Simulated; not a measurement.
Excitons in KCl (Sylvite).

```yaml
crystal:
  lattice:
    - [0.00000, 3.14647, 3.14647]
    - [3.14647, 0.00000, 3.14647]
    - [3.14647, 3.14647, 0.00000]
  atoms:
    - { symbol: K, position: [0.00000, 0.00000, 0.00000] }
    - { symbol: Cl, position: [0.50000, 0.50000, 0.50000] }
```

The cell and positions come from the Crystallography Open Database and are kept as given unless a step says otherwise. PAW set soft_2, made with PBE.

A Bethe-Salpeter run (PBE orbitals; 16×16×16 mesh, bands v3 to c2, scissors 2.755 eV, screening to 110 eV, broadening 0.05 eV) has a direct gap of 7.94 eV among its transition levels and RPA ε∞ of 2.16.

How strongly is the lowest exciton bound, is it bright, and where is the triplet?

The lowest singlet lies at 6.854 eV, 1.090 eV below the direct gap of 7.944 eV and is bright. Without the electron-hole interaction ε₂ is still high at the end of the range, so no peak is compared; the share of the area under ε₂ that lies below the direct gap goes from 2 % (broadening alone) to 44 %. One cell of this mesh carries a screened Coulomb term of about 0.30 eV (Madelung constant of a cube times e² over ε∞ and the supercell's size), and the binding is 3.7 times that, so the term does not set it; only a second mesh can show it settled.

Limits: static screening, a rigid shift from a G0W0 run not at the basis limit.

Run time: 7.7 min on 1 × NVIDIA H100 80GB HBM3 (shared by up to 6 runs) with 3 threads of AMD EPYC 7R13 (Zen 3), shared host (G0W0 and BSE, PBE, KCl, 2 atoms, k-mesh 16×16×16, cutoff 420 eV, 42 empty bands, screening cutoff 110 eV, plasmon pole).

[Paths, hosts, dates, memory and timing lines, banners, echoed tables and standing remarks are left out of the program output.]

[Logs are printed without paths, hosts, clocks, repeated set-up lines and the standing remarks that a program may print on its own settings, such as how far it seeks lower states.]

[Runs of the session that timed out or met a known fault of the program may be left out.]

[Cells called generated may have been cut or substituted from an entry of the Crystallography Open Database or the Materials Project.]

[Hosts, paths, dates, database ids (printed as entryN), source tags and the programs' standing remarks are cut or masked in the printed files.]
